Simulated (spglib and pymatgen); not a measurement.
# K2InAgCl6 structure problem

An unreduced description of a crystal follows.

```yaml
crystal:
  lattice:
    - [10.49686, 5.24843, 5.24843]
    - [-5.24843, -10.49686, -5.24843]
    - [0.00000, 10.49686, 0.00000]
  atoms:
    - { symbol: Ag, position: [0.88409, 0.38310, 0.13529] }
    - { symbol: Cl, position: [0.39881, 0.41254, 0.90737] }
    - { symbol: Cl, position: [0.39881, 0.89782, 0.39265] }
    - { symbol: Cl, position: [0.88409, 0.38310, 0.87793] }
    - { symbol: Cl, position: [0.36937, 0.35366, 0.36321] }
    - { symbol: Cl, position: [0.88409, 0.38310, 0.39265] }
    - { symbol: Cl, position: [0.36937, 0.86838, 0.87793] }
    - { symbol: In, position: [0.88409, 0.38310, 0.63529] }
    - { symbol: K, position: [0.88409, 0.88310, 0.88529] }
    - { symbol: K, position: [0.88409, 0.88310, 0.38529] }
```

### Question
Reduce this cell to its standard setting and name the space group.

### Answer
Cubic, point group m-3m, Pearson symbol cF40; the primitive cell holds 10 atoms. Sites, in one of the equivalent choices of origin:

Space group Fm-3m (No. 225); a = 10.4969 Å, b = 10.4969 Å, c = 10.4969 Å, α = 90.00°, β = 90.00°, γ = 90.00°

| atom | site | symmetry | x | y | z |
|---|---|---|---|---|---|
| K | 8c | -43m | 0.2500 | 0.2500 | 0.2500 |
| In | 4a | m-3m | 0.0000 | 0.0000 | 0.0000 |
| Ag | 4b | m-3m | 0.5000 | 0.5000 | 0.5000 |
| Cl | 24e | 4m.m | 0.0000 | 0.0000 | 0.2426 |

Coordinates from mp-1110874 of the Materials Project (computed, not measured). (spglib and pymatgen; tolerance 0.01 Å.)
